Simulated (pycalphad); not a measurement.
Computed with pycalphad from the COST 507 light-alloy database (1999), at 1 atm. The database dates from 1999; later assessments differ in places, in temperatures and in the compounds included. Phase fractions are per mole of atoms. Diffusion is slow at the low end, where real alloys seldom reach equilibrium.

Question: Give the equilibrium state of Ti-1.246Fe (wt.%) at 1910 K.

Answer: bcc, fraction 0.575, with 0.59 Fe wt.%; liquid, fraction 0.425, with 2.1 Fe wt.%.

Question: Give the equilibrium state of Ti-1.246Fe (wt.%) at 670 K.

Answer: hcp, fraction 0.979, with 0.01 Fe wt.%; FETI, fraction 0.021, with 53.8 Fe wt.%.

Database names, with the compositions (at.%) that they take in these runs: FETI: Ti 50 Fe 50.
